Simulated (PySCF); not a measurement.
Gas-phase reaction: 2 BH + F2 + 2 H → 2 BH2F

Energies from PySCF, thermal terms from the rigid-rotor harmonic-oscillator model, ideal gas at 1 bar. † marks an energy on the PBE0/def2-TZVP geometry and frequencies; other levels use their own. MP2 and CCSD(T) freeze the core. 6-31G* has spherical d functions here. Open shells (unrestricted): H (multiplicity 2); the rest are closed-shell singlets. B3LYP is the form with VWN-RPA correlation. BH2F: computed as isolated molecules; such fragments, hydroxides, amides, oligomers or adducts are transient or little studied in the gas. MP2 isn't extrapolated to the basis-set limit; its ΔH°(298 K) is -1983.7 kJ in def2-SVP and -1984.6 kJ in def2-TZVPP. CCSD(T) isn't extrapolated to the basis-set limit; its ΔH°(298 K) is -1909.3 kJ in def2-SVP and -1912.9 kJ in def2-TZVPP. The harmonic model lacks anharmonicity and excited electronic states, which grow with temperature; levels with a mode under 35 cm⁻¹ are left out.

| level | ΔE electronic, kJ | ΔH°(298 K), kJ | ΔS°(298 K), J/K | ΔG°(600 K), kJ |
|---|---|---|---|---|
| B3LYP/6-31G* | -2047 | -1979 | -330 | -1775 |
| CCSD(T)/def2-SVP† | -1975 | -1909 | -330 | -1706 |
| CCSD(T)/def2-TZVPP† | -1979 | -1913 | -330 | -1709 |
| HF/6-31G* | -1927 | -1856 | -330 | -1653 |
| M06-2X/def2-TZVP† | -2051 | -1985 | -330 | -1781 |
| MP2/def2-TZVPP† | -2050 | -1985 | -330 | -1781 |
| PBE/def2-SVP | -2031 | -1967 | -330 | -1763 |
| PBE0/def2-QZVP† | -2040 | -1974 | -330 | -1771 |
| r2SCAN/def2-TZVP† | -2062 | -1997 | -330 | -1793 |
| LDA/def2-TZVP† | -2152 | -2086 | -330 | -1883 |
| ωB97M-V/def2-TZVP† | -2018 | -1952 | -330 | -1748 |
ΔH° is lowest at LDA/def2-TZVP† and highest at HF/6-31G*. No reference value is set beside these.
